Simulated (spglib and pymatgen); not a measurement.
Simulated powder pattern, Co Kα, λ = 1.79026 Å (kinematic, ideal powder, no thermal factors, no anomalous dispersion; the 14 strongest lines at most, above 1 %, up to 2θ = 90°):

```tsv
2θ (°)	I/Imax (%)
11.37	100
18.88	20
22.85	25
27.46	55
32.48	26
34.06	55
37.89	37
38.31	52
40.13	36
53.63	28
56.30	23
58.96	12
60.64	21
61.63	17
```

Task: Pick the candidate that matches the pattern.
(A) Ho3Se4O12F, P6₃mc (No. 186), a = b = 10.4350 Å, c = 6.8449 Å, α = β = 90.00°, γ = 120.00°
(B) NbSeOF7, Pnma (No. 62), a = 11.0360 Å, b = 7.8824 Å, c = 7.0047 Å, α = β = γ = 90.00°
(C) Gd2SeOF2, P6₃/m (No. 176), a = b = 13.6061 Å, c = 3.8102 Å, α = β = 90.00°, γ = 120.00°
(D) Sm2SeOF2, P6₃/m (No. 176), a = b = 13.7302 Å, c = 3.8498 Å, α = β = 90.00°, γ = 120.00°

Result: A, Ho3Se4O12F, P6₃mc (No. 186), a = b = 10.4350 Å, c = 6.8449 Å, α = β = 90.00°, γ = 120.00°

Other candidates: NbSeOF7, DFT-relaxed, Materials Project mp-17921; Sm2SeOF2, DFT-relaxed, Materials Project mp-1194932; Gd2SeOF2, DFT-relaxed, Materials Project mp-1194754.

Coordinates from mp-561124 of the Materials Project (computed, not measured). Analysis: spglib and pymatgen, 0.01 Å.
